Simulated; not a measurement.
# 1T-ZnBrI bilayer (AA) in a perpendicular field

What dipole does a perpendicular field induce in the 1T-ZnBrI bilayer (AA), and does the gap follow? A positive field points along +c.

Method: plane-wave DFT, PBE-D3(BJ), built-in PAW, in the first sound run; inputs show where later runs differ.

This is a report of a sequence of runs, with most program output left out.

## 1. The starting structure

The cell holds 6 atoms: 2 I, 2 Zn and 2 Br. Its edges and angles: a = 3.707 Å, b = 3.707 Å, c = 47.368 Å, α = 90.0°, β = 90.0°, γ = 120.0°. Regions: layer 1: 1T-ZnBrI, 3 atoms (1 I, 1 Zn and 1 Br); layer 2: 1T-ZnBrI, 3 atoms (1 I, 1 Zn and 1 Br). Vacuum lies along c.

## 2. Relaxing the slab

The starting cell is a guess, so the in-plane lattice and the atoms are relaxed first, with the slab cut off from its images along the normal.

input.yaml reads:

```yaml
crystal:
  lattice:
    - [3.707297, 0.0, 0.0]
    - [-1.8536485, 3.2106133814, 0.0]
    - [0.0, 0.0, 47.3682310955]
  atoms:
    - { symbol: I, position: [0.6666666667, 0.3333333333, 0.4137794371] }
    - { symbol: Zn, position: [0.0, 0.0, 0.4437722776] }
    - { symbol: Br, position: [0.3333333333, 0.6666666667, 0.4656943068] }
    - { symbol: I, position: [0.6666666667, 0.3333333333, 0.5343056932] }
    - { symbol: Zn, position: [0.0, 0.0, 0.5642985336] }
    - { symbol: Br, position: [0.3333333333, 0.6666666667, 0.5862205629] }
  periodic: [true, true, false]
kpoints:
  mp_grid: { grid: [12, 12, 1] }
hamiltonian:
  xc: pbe
  dispersion: d3bj
scf:
  occupations: { method: fermi_dirac, width: 0.05 }
  convergence: { dr2_threshold: 1.0e-09 }
relax:
  f_tol: 0.004
  max_steps: 90
  cell: {}
output:
  write_potential: true
  write_density: true
  volumetric_format: npy
```

Launch:

```bash
dft run input.yaml --threads 4 --pin off --max-ram 12288MiB --backend cpu --events-out ev --progress --plain --runs-dir out
```

It took 99 s on 4 threads of Intel Xeon Platinum 8488C (Sapphire Rapids), shared host; peak memory 1.3 GiB.

Step by step:

```tsv
step	energy less that of the first step (eV)	largest force component (eV/Å)	volume (Å³)
1	0.0000	4.3458	563.81
2	-2.2986	1.9540	576.50
3	-2.9015	0.9176	595.34
4	-3.1236	0.3492	615.18
5	-3.1618	0.0672	626.19
6	-3.1622	0.0390	626.93
7	-3.1627	0.0019	626.12
8*	-3.1669	0.0026	626.12
9	-3.1670	0.0017	625.55
10*	-3.1670	0.0017	625.55
```

Relaxation steps marked * repeat the geometry before them on a plane-wave basis chosen anew for their cell, so energy and pressure can jump there.

The run keeps the 6 symmetry operations that it works with, so distortions that break them were not tested.

```tsv
cell as run	before	after	change
a (Å)	3.707	3.905	+5.3 %
b (Å)	3.707	3.905	+5.3 %
```

The atoms that moved most (Å, along periodic axes as changes of fractional coordinates times the final cell, across vacuum about the mean position):

```tsv
atom	dx	dy	dz	length
Br6	0.000	0.000	0.726	0.726
I1	0.000	0.000	-0.672	0.672
Zn2	0.000	0.000	-0.426	0.426
Zn5	0.000	0.000	0.319	0.319
I4	0.000	0.000	0.077	0.077
Br3	0.000	0.000	-0.025	0.025
```

The relaxed structure:

```xyz
6
Lattice="3.9050 0.0000 0.0000 -1.9525 3.3818 0.0000 0.0000 0.0000 47.3682" Properties=species:S:1:pos:R:3
I     1.9525    1.1273   18.9283
Zn    0.0000    0.0000   20.5952
Br    0.0000    2.2546   22.0343
I     1.9525    1.1273   25.3857
Zn    0.0000    0.0000   27.0491
Br    0.0000    2.2546   28.4944
```

The lattice constant a goes from 3.707 to 3.905 Å.

## 3. Single point, field 0, start network

A sawtooth potential applies the field, turning back in the middle of the vacuum. With the dipole correction the typed value is the field outside the slab. The induced dipole is small, so the SCF threshold is tight.

The cell differs from the one that the last finished run ended in (c 47.368 → 27.566 Å).

input.yaml reads:

```yaml
crystal:
  lattice:
    - [3.9050221535, 0.0, 0.0]
    - [-1.9525110767, 3.3818483873, 0.0]
    - [0.0, 0.0, 27.5660327639]
  atoms:
    - { symbol: I, position: [0.6666666667, 0.3333333333, 0.3264887653] }
    - { symbol: Zn, position: [0.0, 0.0, 0.3869563519] }
    - { symbol: Br, position: [0.3333333333, 0.6666666667, 0.4391605768] }
    - { symbol: I, position: [0.6666666667, 0.3333333333, 0.5607398589] }
    - { symbol: Zn, position: [0.0, 0.0, 0.621083497] }
    - { symbol: Br, position: [0.3333333333, 0.6666666667, 0.6735112347] }
kpoints:
  mp_grid: { grid: [18, 18, 1] }
  band_path:
    path: [[0, 0, 0], [0.5, 0, 0], [0.33333333, 0.33333333, 0], [0, 0, 0]]
    npoints: 16
hamiltonian:
  xc: pbe
  dispersion: d3bj
scf:
  occupations: { method: fermi_dirac, width: 0.05 }
  convergence: { dr2_threshold: 1.0e-10 }
efield:
  axis: 3
  dipole_correction: true
  ramp_position: 0.97
  ramp_width: 0.06
  amplitude: 0
output:
  dos: { projected: true, e_range: [-6, 5] }
  bader: true
  write_potential: true
  write_density: true
  volumetric_format: npy
  elf: true
```

Wall time 29 s (4 threads); peak memory 1.2 GiB; 1.9 min of CPU time.

This step gave:

| Property | Result |
| --- | --- |
| dipole along the normal | -0.05155 e·Å |
| gap along the path | 1.807 eV |
| smallest direct gap along the path | 2.209 eV |
| step between the vacuum levels | 0.7063 eV |
| ionisation energy, upper face | 6.192 eV |
| electron affinity, upper face | 4.385 eV |
| ionisation energy, lower face | 5.486 eV |
| gap, the smaller of path and mesh | 1.807 eV |

Running mean over a fixed 2.7 Å (it still follows the layers) of the planar mean; the ramp of the sawtooth is left out. Electron's electrostatic potential energy less the Fermi level against z:

```tsv
z (Å)	electron's electrostatic potential energy less the Fermi level (eV)
4	4.58
5	4.57
6	4.52
7	3.52
8	0.896
9	-1.99
10	-3.84
11	-5.48
12	-4.09
13	-0.895
14	1.47
15	-0.395
16	-3.12
17	-4.23
18	-5.04
19	-1.79
20	2.39
21	5.11
22	5.28
23	5.28
24	5.28
```

The density of states has structure finer than the step of the table below, so its rows give means over 0.2 eV, whole bins alone (the curve runs from -6 to 2.88 eV). Peaks (eV: height): -5.06: 10.3, -3.13: 10.5, -2.75: 10.5, -2.42: 10.1, -2.31: 22.2, -1.92: 24.3, -1.84: 15.1.

Table of density of states by energy, zero at the Fermi level of the run, which the smearing sets inside the gap; means over each step:

```tsv
energy (eV)	density of states (states/eV a cell)
-5.8	2.57
-5.6	6.66
-5.4	1.91
-5.2	2.96
-5.0	3.17
-4.8	3.03
-4.6	3.13
-4.4	3.62
-4.2	3.35
-4.0	3.85
-3.8	4.77
-3.6	6.59
-3.4	5.50
-3.2	6.89
-3.0	5.79
-2.8	5.71
-2.6	4.74
-2.4	9.12
-2.2	6.23
-2.0	9.24
-1.8	8.18
-1.6	4.31
-1.4	2.94
-1.2	1.46
-1.0	0.971
-0.8	0
-0.6	0
-0.4	0
-0.2	0
0.0	0
0.2	0
0.4	0
0.6	0
0.8	0.00874
1.0	0.770
1.2	1.07
1.4	2.34
1.6	4.31
1.8	3.33
2.0	5.14
2.2	2.19
2.4	1.93
2.6	0
```

Projected DOS per atom over height of the atomic layer and energy from the Fermi level. Layers: I Zn Br I Zn Br from below.

Ten even steps from '0' (0.00 states/eV) to '9' (3.24 states/eV), each cell a mean:
```
000000
000120
131131
131010
010000
000000
000000
000000
000000
000100
200400
501904
703404
604104
204307
205205
306203
103202
202202
202101
111222
122121
```
Columns: height of the atomic layer (Å) from 9 to 18.6 (not evenly spaced); rows upwards: energy from the Fermi level (eV) from -5.96 to 2.86.

The electronic bands at the labelled points (eV, zero at the Fermi level of the run, which the smearing sets inside the gap):

```tsv
point	band 33	band 34	band 35	band 36	band 37	band 38	band 39	band 40
Γ	-1.23	-1.23	-0.91	-0.91	1.30	1.98	3.42	3.82
halfway	-2.46	-1.91	-1.59	-1.26	1.80	2.22	3.84	4.36
M	-2.31	-1.96	-1.87	-1.52	0.90	1.27	3.92	4.24
halfway	-2.47	-2.31	-2.04	-1.86	1.43	1.78	4.68	5.09
K	-2.75	-2.34	-2.21	-1.85	1.61	2.10	4.55	5.30
halfway	-2.44	-2.16	-1.80	-1.65	2.01	2.35	4.43	4.65
Γ	-1.23	-1.23	-0.91	-0.91	1.30	1.98	3.42	3.82
```

Electrostatic potential energy in the ca plane at fractional y = 0.000, with atoms of Zn within 0.2 Å of it. With pseudopotentials it is smooth inside the atoms' cores, unlike the true potential.

Ten even steps from '0' (-34 eV) to '9' (5 eV), each cell a mean:
```
99999999999999999999984000279999999999973000
99999999999999999999987312589999999999986313
99999999999999999998888877889999999998888878
99999999999999999988788999988899999988889999
99999999999999999987778999988899999887789999
99999999999999999987788999988899999987789999
99999999999999999998888888889999999988888888
99999999999999999999988655789999999999988656
99999999999999999999985100389999999999984101
99999999999999999999983000178999999999972000
```
Columns run along c (16.0 Å, from fractional 0.07 to 0.65 of the cell; values clipped at the 3rd and 97th percentile), rows up along a (3.9 Å). Atoms in or near the plane, at fractional coordinates: Zn at (0.39, 0.00), Zn at (0.62, 0.00).

ELF in the ca plane at fractional y = 0.000, with atoms of Zn within 0.2 Å of it. It is the smooth field of the valence electrons, not physical close to the nuclei.

Ten even steps from '0' (0.00) to '9' (0.78), each cell a mean:
```
00000000000000001110001110000000011110001100
00000000000001233221111121100001233221111221
00000000000135777632112465410036777521123565
00000000001368999862125898730158998742137898
00000000002579998873126999830169988851148999
00000000002479998872126999830169988851147999
00000000001257888752124687520047888631125787
00000000000013455422111343200013555321112343
00000000000000112221001110000000112210011110
00000000000000001110001110000000001110001100
```
Columns run along c (16.0 Å, from fractional 0.12 to 0.70 of the cell), rows up along a (3.9 Å). Atoms in or near the plane, at fractional coordinates: Zn at (0.39, 0.00), Zn at (0.62, 0.00).

Valence density in the ca plane at fractional y = 0.000, with atoms of Zn within 0.2 Å of it. It is the smooth field of the valence electrons, not physical close to the nuclei.

Ten steps, logarithmic in the rise over the least value, from '0' (0 e/Å³) to '9' (33 e/Å³), each cell a mean:
```
00000000000000000026863100000000000137851000
00000000000000000012321000000000000113321000
00000000000000001111110000000000011111110000
00000000000000111100000111000000111100001110
00000000000000111110001111000001111100001111
00000000000000111110000111000001111100001111
00000000000000011100000110000000111100000110
00000000000000000011111000000000000111110000
00000000000000000014642000000000000125531000
00000000000000000027983100000000000149962000
```
Columns run along c (16.0 Å, from fractional 0.12 to 0.70 of the cell), rows up along a (3.9 Å). Atoms in or near the plane, at fractional coordinates: Zn at (0.39, 0.00), Zn at (0.62, 0.00).

The gap is 1.81 eV, with the valence edge 6.19 eV and the conduction edge 4.39 eV under the upper vacuum level. Spin-orbit coupling, left out in this run, matters for the bands of elements this heavy.

## 4. Atoms held, field 0.05 V/Å

Edit input.yaml of step 3 so:

```diff
@@ -28,6 +28,4 @@
   ramp_width: 0.06
-  amplitude: 0
+  amplitude: 0.05
 output:
-  dos: { projected: true, e_range: [-6, 5] }
-  bader: true
   write_potential: true
@@ -35,2 +33 @@
   volumetric_format: npy
-  elf: true
```

It took 20 s on 4 threads; peak memory 1.1 GiB; 78 s of CPU time.

The dipole is -0.0151 e·Å, 0.0364 e·Å from its value without field, and the gap 1.743 eV.

## 5. Single point, field -0.05 V/Å

Edit input.yaml of step 4 so:

```diff
@@ -28,3 +28,3 @@
   ramp_width: 0.06
-  amplitude: 0.05
+  amplitude: -0.05
 output:
```

Elapsed: 20 s, on 4 threads; peak memory 1.1 GiB; 78 s of CPU time.

The dipole is -0.0879 e·Å, -0.0364 e·Å from its value without field, and the gap 1.870 eV.

## 6. Atoms held, field 0.1 V/Å

Edit input.yaml of step 5 so:

```diff
@@ -26,5 +26,5 @@
   dipole_correction: true
-  ramp_position: 0.97
-  ramp_width: 0.06
-  amplitude: -0.05
+  ramp_position: 0.9601
+  ramp_width: 0.0729
+  amplitude: 0.1
 output:
```

Run time: 20 s. Hardware: 4 threads; peak memory 1.1 GiB; 77 s of CPU time.

The dipole is 0.0213 e·Å, 0.0728 e·Å from its value without field, and the gap 1.678 eV.

## 7. Atoms held, field 0.2 V/Å

Edit input.yaml of step 6 so:

```diff
@@ -28,3 +28,3 @@
   ramp_width: 0.0729
-  amplitude: 0.1
+  amplitude: 0.2
 output:
```

Elapsed: 20 s, on 4 threads; peak memory 1.1 GiB.

The dipole is 0.0942 e·Å, 0.146 e·Å from its value without field, and the gap 1.549 eV.

## 8. Single point, field 0.3 V/Å

Edit input.yaml of step 7 so:

```diff
@@ -26,6 +26,8 @@
   dipole_correction: true
-  ramp_position: 0.9601
-  ramp_width: 0.0729
-  amplitude: 0.2
+  ramp_position: 0.9575
+  ramp_width: 0.0781
+  amplitude: 0.3
 output:
+  dos: { projected: true, e_range: [-6, 5] }
+  bader: true
   write_potential: true
@@ -33 +35,2 @@
   volumetric_format: npy
+  elf: true
```

Run time: 30 s. Hardware: 4 threads; peak memory 1.1 GiB.

The dipole is 0.167 e·Å, 0.219 e·Å from its value without field, and the gap 1.419 eV.

## 9. Response, atoms held

This step: plane-wave DFT, PBE-D3(BJ), built-in PAW; response to a field along the normal, atoms held.

The dipoles give the slope, and the difference of two potentials shows where the field is screened.

Numbers from this step:

```
equivalent conductor thickness p/(ε₀AE) : 9.978 Å
distance between the outer atoms        : 9.566 Å
```

Dipole of the cell against applied field:

```tsv
applied field (V/Å)	dipole of the cell (e·Å)
-0.050	-0.0879
0.000	-0.0515
0.050	-0.0151
0.100	0.0213
0.200	0.0942
0.300	0.167
```

Local field over the applied field, running mean. From the potentials at -0.05 and 0.05 V/Å; running mean over 2.5 Å. The local field over applied field by z:

```tsv
z (Å)	local field over applied field
4.5	0.998
5.0	0.995
5.5	0.984
6.0	0.956
6.5	0.888
7.0	0.764
7.5	0.599
8.0	0.419
8.5	0.254
9.0	0.144
9.5	0.110
10.0	0.115
10.5	0.125
11.0	0.140
11.5	0.160
12.0	0.200
12.5	0.278
13.0	0.364
13.5	0.409
14.0	0.395
14.5	0.324
15.0	0.216
15.5	0.134
16.0	0.111
16.5	0.118
17.0	0.128
17.5	0.144
18.0	0.166
18.5	0.220
19.0	0.334
19.5	0.496
20.0	0.666
20.5	0.818
21.0	0.921
21.5	0.971
22.0	0.991
22.5	0.997
23.0	0.999
```

Electrons, planar mean, per unit field. The induced electron density by z:

z (Å), induced electron density (e/Å³ per V/Å) and a bar from the least value:
```
      4.5    0.00001 ###############
      5.0    0.00002 ###############
      5.5    0.00007 ################
      6.0    0.00021 ################
      6.5    0.00058 ##################
      7.0    0.00144 ######################
      7.5    0.00291 ############################
      8.0    0.00336 ##############################
      8.5    0.00138 #####################
      9.0    0.00079 ###################
      9.5   -0.00018 ##############
     10.0   -0.00149 #########
     10.5   -0.00044 #############
     11.0    0.00090 ###################
     11.5    0.00069 ##################
     12.0   -0.00070 ############
     12.5   -0.00158 ########
     13.0   -0.00264 ####
     13.5   -0.00089 ###########
     14.0    0.00169 #######################
     14.5    0.00275 ###########################
     15.0    0.00134 #####################
     15.5    0.00066 ##################
     16.0   -0.00031 ##############
     16.5   -0.00154 ########
     17.0   -0.00032 ##############
     17.5    0.00104 ####################
     18.0    0.00055 ##################
     18.5   -0.00085 ############
     19.0   -0.00183 #######
     19.5   -0.00348 
     20.0   -0.00242 #####
     20.5   -0.00105 ###########
     21.0   -0.00038 ##############
     21.5   -0.00013 ###############
     22.0   -0.00004 ###############
     22.5   -0.00001 ###############
     23.0    0.00000 ###############
```

The smaller of the gaps on the path and on the k-mesh, counted as 0 under 0.03 eV. Table of gap by applied field:

```tsv
applied field (V/Å)	gap (eV)
-0.050	1.87
0.000	1.81
0.050	1.74
0.100	1.68
0.200	1.55
0.300	1.42
```

By hand: between -0.05 and 0.05 V/Å the dipole changes by 0.07280 e·Å, a slope of 0.7280 e·Å²/V. A perfect conductor of thickness t has p = ε₀AEt, so t = 180.95 × 0.7280 / 13.206 = 9.98 Å (e/ε₀ = 180.95 V·Å, A in Å²).

The induced dipole is that of a conductor 9.98 Å thick.

## 10. Same geometry, cutoff 420 eV, functional LDA

This step: plane-wave DFT, LDA, built-in PAW.

The geometry is kept and the functional is LDA; other changes against the main runs: SCF threshold 1.0e-10 → 1.0e-09 eV, k-mesh 18×18×1 → 6×6×1 and no dispersion term, which doesn't act on the electrons.

input.yaml reads:

```yaml
crystal:
  lattice:
    - [3.9050221535, 0.0, 0.0]
    - [-1.9525110767, 3.3818483873, 0.0]
    - [0.0, 0.0, 27.5660327639]
  atoms:
    - { symbol: I, position: [0.6666666667, 0.3333333333, 0.3264887653] }
    - { symbol: Zn, position: [0.0, 0.0, 0.3869563519] }
    - { symbol: Br, position: [0.3333333333, 0.6666666667, 0.4391605768] }
    - { symbol: I, position: [0.6666666667, 0.3333333333, 0.5607398589] }
    - { symbol: Zn, position: [0.0, 0.0, 0.621083497] }
    - { symbol: Br, position: [0.3333333333, 0.6666666667, 0.6735112347] }
kpoints:
  mp_grid: { grid: [6, 6, 1] }
hamiltonian:
  xc: lda
scf:
  occupations: { method: fermi_dirac, width: 0.05 }
  convergence: { dr2_threshold: 1.0e-09 }
efield:
  axis: 3
  dipole_correction: true
  ramp_position: 0.9601
  ramp_width: 0.0729
  amplitude: 0.1
output:
  write_potential: true
  write_density: true
  volumetric_format: npy
```

Run time: 3.1 s. Hardware: 4 threads; peak memory 0.75 GiB; 11 s of CPU time.

Numbers from this step:

```yaml
dipole_along_the_normal: 0.02314 e·Å
```

The dipole is 0.0231 e·Å.

## 11. Same geometry, cutoff 420 eV, functional LDA (run 2)

The same run in the opposite field.

Edit input.yaml of step 10 so:

```diff
@@ -24,3 +24,3 @@
   ramp_width: 0.0729
-  amplitude: 0.1
+  amplitude: -0.1
 output:
```

Wall time 3 s (4 threads); peak memory 0.75 GiB; 11 s of CPU time.

The dipole is -0.123 e·Å.

## 12. Response at this level

This step: plane-wave DFT, LDA, built-in PAW; response to a field along the normal, atoms held.

The two signs of the field give the slope at this level.

This step gave:

```yaml
equivalent_conductor_thickness_p_eps_0ae: 10.05 Å
```

The induced dipole is that of a conductor 10.05 Å thick.

## 13. Same geometry, cutoff 420 eV, functional PBE

This step: plane-wave DFT, PBE, built-in PAW.

The geometry is kept and the functional is PBE; other changes against the main runs: SCF threshold 1.0e-10 → 1.0e-09 eV, k-mesh 18×18×1 → 6×6×1 and no dispersion term, which doesn't act on the electrons.

Edit input.yaml of step 11 so:

```diff
@@ -15,3 +15,3 @@
 hamiltonian:
-  xc: lda
+  xc: pbe
 scf:
@@ -24,3 +24,3 @@
   ramp_width: 0.0729
-  amplitude: -0.1
+  amplitude: 0.1
 output:
```

Wall time 3 s (4 threads); peak memory 0.77 GiB; 11 s of CPU time.

The dipole is 0.0213 e·Å.

## 14. Same geometry, cutoff 420 eV, functional PBE (run 2)

Edit input.yaml of step 13 so:

```diff
@@ -24,3 +24,3 @@
   ramp_width: 0.0729
-  amplitude: 0.1
+  amplitude: -0.1
 output:
```

Run time: 3 s. Hardware: 4 threads; peak memory 0.76 GiB.

The dipole is -0.124 e·Å.

## 15. Response at this level

This step: plane-wave DFT, PBE, built-in PAW; response to a field along the normal, atoms held.

The induced dipole is that of a conductor 9.97 Å thick.

## 16. Same geometry, cutoff 500 eV, functional r2SCAN

This step: plane-wave DFT, r2SCAN, built-in PAW.

The geometry is kept and the functional is r2SCAN; other changes against the main runs: SCF threshold 1.0e-10 → 1.0e-09 eV, cutoff 420 → 500, k-mesh 18×18×1 → 6×6×1 and no dispersion term, which doesn't act on the electrons.

Edit input.yaml of step 14 so:

```diff
@@ -15,3 +15,3 @@
 hamiltonian:
-  xc: pbe
+  xc: r2scan
 scf:
@@ -24,3 +24,3 @@
   ramp_width: 0.0729
-  amplitude: -0.1
+  amplitude: 0.1
 output:
```

Run time: 8.5 s. Hardware: 4 threads; peak memory 1.4 GiB.

The dipole is 0.0173 e·Å.

(Continued in part 2 of 2.)

[Logs are printed without paths, hosts, clocks, repeated set-up lines and the standing remarks that a program may print on its own settings, such as how far it seeks lower states.]

[Hosts, paths, dates, database ids (printed as entryN), source tags and the programs' standing remarks are cut or masked in the printed files.]

[Maps of the electrostatic potential energy from the program leave out the sawtooth potential of an applied field or a dipole correction, so their vacuum need not be flat; planar profiles and work functions include it.]

[The density of states shown here was stored with 400 of the rows of the run's finer table, so its peaks can read low, often by over a quarter, or be missed, and its means over a window can be off by a tenth or more.]
